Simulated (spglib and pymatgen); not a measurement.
Space group C2/c (No. 15); a = 20.1547 Å, b = 5.5541 Å, c = 14.0713 Å, α = 90.00°, β = 128.50°, γ = 90.00°

```
atom  site  symmetry       x       y       z
----  ----  --------  ------  ------  ------
Yb      8f         1  0.0685  0.3676  0.1420
Yb      8f         1  0.3386  0.3781  0.1462
Ge      8f         1  0.1092  0.1471  0.5996
Ge      8f         1  0.2637  0.1261  0.6012
Ge      4e         2  0.0000  0.6196  0.2500
Ge      8f         1  0.1695  0.2642  0.0654
Ge      4e         2  0.0000  0.1306  0.2500
Ru      8f         1  0.4813  0.3801  0.0883
Ru      8f         1  0.2591  0.1075  0.2762
Ru      8f         1  0.1252  0.3682  0.4383
```

Task: Which lines does a powder of this crystal give with Cu Kα radiation (λ = 1.54184 Å)?

Result: Simulated powder pattern, Cu Kα, λ = 1.54184 Å (kinematic, ideal powder, no thermal factors, no anomalous dispersion; the 30 strongest lines at most, above 1 %, up to 2θ = 90°):

```json
[
 {"2θ (°)": "32.52", "I/Imax (%)": "25", "hkl": "(004)"},
 {"2θ (°)": "33.27", "I/Imax (%)": "33", "hkl": "(021)"},
 {"2θ (°)": "33.49", "I/Imax (%)": "19", "hkl": "(-1 1 4)+(-2 2 1)"},
 {"2θ (°)": "34.09", "I/Imax (%)": "14", "hkl": "(312)"},
 {"2θ (°)": "35.30", "I/Imax (%)": "35", "hkl": "(402)"},
 {"2θ (°)": "35.90", "I/Imax (%)": "24", "hkl": "(-8 0 4)+(-5 1 5)"},
 {"2θ (°)": "35.99", "I/Imax (%)": "43", "hkl": "(-7 1 4)"},
 {"2θ (°)": "36.15", "I/Imax (%)": "36", "hkl": "(-7 1 2)"},
 {"2θ (°)": "36.75", "I/Imax (%)": "28", "hkl": "(-3 1 5)"},
 {"2θ (°)": "37.47", "I/Imax (%)": "61", "hkl": "(-4 2 1)"},
 {"2θ (°)": "37.69", "I/Imax (%)": "11", "hkl": "(-8 0 2)"},
 {"2θ (°)": "38.42", "I/Imax (%)": "47", "hkl": "(-4 2 3)"},
 {"2θ (°)": "38.69", "I/Imax (%)": "57", "hkl": "(-7 1 5)"},
 {"2θ (°)": "39.00", "I/Imax (%)": "58", "hkl": "(-7 1 1)"},
 {"2θ (°)": "39.18", "I/Imax (%)": "37", "hkl": "(-4 0 6)"},
 {"2θ (°)": "40.02", "I/Imax (%)": "14", "hkl": "(114)"},
 {"2θ (°)": "40.74", "I/Imax (%)": "100", "hkl": "(023)"},
 {"2θ (°)": "41.10", "I/Imax (%)": "20", "hkl": "(313)"},
 {"2θ (°)": "42.92", "I/Imax (%)": "11", "hkl": "(-7 1 6)"},
 {"2θ (°)": "43.33", "I/Imax (%)": "14", "hkl": "(710)"},
 {"2θ (°)": "50.92", "I/Imax (%)": "10", "hkl": "(404)"},
 {"2θ (°)": "53.07", "I/Imax (%)": "13", "hkl": "(025)"},
 {"2θ (°)": "55.33", "I/Imax (%)": "11", "hkl": "(-4 0 8)+(712)"},
 {"2θ (°)": "59.94", "I/Imax (%)": "11", "hkl": "(-7 3 4)"},
 {"2θ (°)": "60.05", "I/Imax (%)": "11", "hkl": "(-7 3 2)"},
 {"2θ (°)": "62.48", "I/Imax (%)": "10", "hkl": "(821)"},
 {"2θ (°)": "64.91", "I/Imax (%)": "16", "hkl": "(-12 2 5)+(-7 3 6)"},
 {"2θ (°)": "65.65", "I/Imax (%)": "10", "hkl": "(316)"},
 {"2θ (°)": "67.45", "I/Imax (%)": "16", "hkl": "(040)"},
 {"2θ (°)": "68.92", "I/Imax (%)": "14", "hkl": "(-8 2 9)"}
]
```

Coordinates from mp-642651 of the Materials Project (computed, not measured). By spglib and pymatgen, symprec 0.01 Å.
